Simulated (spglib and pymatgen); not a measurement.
# LiH₆NO₆: one structure

This cell was written in a non-standard basis with a shifted origin.

```
CELL_PARAMETERS angstrom
     -3.46956    -6.34282     0.00000
      6.93911     0.00000     0.00000
     -3.46956    -6.34282     6.06861
ATOMIC_POSITIONS crystal
  H  0.54697 0.80159 0.67737
  H  0.95437 0.73569 0.17737
  H  0.30197 0.26949 0.67737
  H  0.11017 0.68329 0.30677
  H  0.70937 0.63279 0.17737
  H  0.14617 0.32189 0.54797
  H  0.30197 0.65949 0.67737
  H  0.70937 0.20359 0.17737
  H  0.95437 0.34569 0.17737
  H  0.88737 0.32189 0.80677
  H  0.36897 0.68329 0.04797
  H  0.54697 0.37239 0.67737
  Li 0.12817 0.00259 0.92737
  Li 0.62817 0.00259 0.42737
  N  0.31837 0.22269 0.17737
  N  0.93797 0.78249 0.67737
  O  0.21587 0.83039 0.49527
  O  0.83917 0.77449 0.17737
  O  0.14617 0.63659 0.17737
  O  0.40467 0.17479 0.99527
  O  0.85167 0.83039 0.85947
  O  0.11017 0.36859 0.67737
  O  0.04047 0.17479 0.35947
  O  0.41717 0.81349 0.67737
  O  0.52097 0.32399 0.17737
  O  0.83917 0.19169 0.17737
  O  0.41717 0.23069 0.67737
  O  0.73537 0.68119 0.67737
```

Q: What is the symmetry of this crystal? Give space group, standard cell and sites.

A: Orthorhombic, point group mmm, Pearson symbol oS56; the primitive cell holds 28 atoms. Sites, in one of the equivalent choices of origin:

Space group Cmcm (No. 63); a = 6.9391 Å, b = 12.6856 Å, c = 6.0686 Å, α = 90.00°, β = 90.00°, γ = 90.00°

```json
[
 {"atom": "Li", "site": "4a", "symmetry": "2/m..", "x": "0.0000", "y": "0.0000", "z": "0.0000"},
 {"atom": "H", "site": "8f", "symmetry": "m..", "x": "0.0000", "y": "0.6807", "z": "0.1206"},
 {"atom": "H", "site": "8g", "symmetry": "..m", "x": "0.2146", "y": "0.4156", "z": "0.2500"},
 {"atom": "H", "site": "8g", "symmetry": "..m", "x": "0.3050", "y": "0.0381", "z": "0.2500"},
 {"atom": "N", "site": "4c", "symmetry": "m2m", "x": "0.0000", "y": "0.2201", "z": "0.2500"},
 {"atom": "O", "site": "8f", "symmetry": "m..", "x": "0.0000", "y": "0.1722", "z": "0.0679"},
 {"atom": "O", "site": "8g", "symmetry": "..m", "x": "0.2086", "y": "0.0195", "z": "0.7500"},
 {"atom": "O", "site": "4c", "symmetry": "m2m", "x": "0.0000", "y": "0.3214", "z": "0.2500"},
 {"atom": "O", "site": "4c", "symmetry": "m2m", "x": "0.0000", "y": "0.6340", "z": "0.2500"}
]
```

Coordinates from mp-23906 of the Materials Project (computed, not measured). Worked out with spglib and pymatgen to 0.01 Å.
